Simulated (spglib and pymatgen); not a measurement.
FeSb6Pd: one structure

```yaml
crystal:
  lattice:
    - [6.52218, -4.60772, 0.00000]
    - [6.52218, 4.60772, 0.00000]
    - [-6.51640, 0.00000, 6.56286]
  atoms:
    - { symbol: Fe, position: [0.50000, 0.00000, 0.50000] }
    - { symbol: Fe, position: [0.00000, 0.50000, 0.50000] }
    - { symbol: Sb, position: [0.32541, 0.32541, 0.48529] }
    - { symbol: Sb, position: [0.67459, 0.67459, 0.51471] }
    - { symbol: Sb, position: [0.34966, 0.34966, 0.19838] }
    - { symbol: Sb, position: [0.65034, 0.65034, 0.80162] }
    - { symbol: Sb, position: [0.83333, 0.14667, 0.65176] }
    - { symbol: Sb, position: [0.16667, 0.85333, 0.34824] }
    - { symbol: Sb, position: [0.85333, 0.16667, 0.34824] }
    - { symbol: Sb, position: [0.14667, 0.83333, 0.65176] }
    - { symbol: Sb, position: [0.18196, 0.50710, 0.83420] }
    - { symbol: Sb, position: [0.81804, 0.49290, 0.16580] }
    - { symbol: Sb, position: [0.49290, 0.81804, 0.16580] }
    - { symbol: Sb, position: [0.50710, 0.18196, 0.83420] }
    - { symbol: Pd, position: [0.00000, 0.50000, 0.00000] }
    - { symbol: Pd, position: [0.50000, 0.00000, 0.00000] }
```

**Question.** Give the reciprocal lattice vectors (with 2π) and the volume of the Brillouin zone.

**Answer.** rows in 1/Å:
```
 0.4817  -0.6818   0.4783
 0.4817   0.6818   0.4783
 0.0000   0.0000   0.9574
```

Zone volume 0.6288 Å⁻³.

**Question.** How many irreducible k-points remain of a Γ-centred 5×5×5 mesh, with time reversal?

**Answer.** 39 of 125.

Structure: Materials Project mp-1224896, relaxed with DFT. Worked out with spglib and pymatgen to 0.01 Å.
